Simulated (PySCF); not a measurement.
Gas-phase reaction: WF6 + O2 ⇌ WO2F2 + 2 F2

Computed with PySCF and rigid-rotor harmonic-oscillator thermochemistry at 1 bar. † marks an energy on the PBE0/def2-TZVP geometry and frequencies; other levels use their own. MP2 freezes the core. Open shells (unrestricted): O2 (multiplicity 3); the rest are closed-shell singlets. W: scalar-relativistic def2 core potential, no spin-orbit coupling. WO2F2: computed as isolated molecules; such fragments, hydroxides, amides, oligomers or adducts are transient or little studied in the gas. MP2 isn't extrapolated to the basis-set limit; its ΔH°(298 K) is 745.4 kJ in def2-SVP and 721.0 kJ in def2-TZVPP. The harmonic model lacks anharmonicity and excited electronic states, which grow with temperature; levels with a mode under 35 cm⁻¹ are left out.

```csv
level,"ΔE electronic, kJ","ΔH°(298 K), kJ","ΔS°(298 K), J/K","ΔG°(1200 K), kJ"
BLYP/def2-TZVP†,750,745,167,554
M06-2X/def2-TZVP†,799,794,167,602
MP2/def2-SVP†,750,745,167,554
PBE0/def2-QZVP†,811,807,167,615
PBE0/def2-SVP†,836,831,167,639
PBE0/def2-TZVP,802,798,167,606
r2SCAN/def2-TZVP†,838,833,167,641
LDA/def2-TZVP†,836,832,167,640
ωB97M-V/def2-TZVP†,802,797,167,605
ωB97X-V/def2-TZVP†,814,810,167,618
```
ΔH° is lowest at BLYP/def2-TZVP† and highest at r2SCAN/def2-TZVP†. No reference value is set beside these.
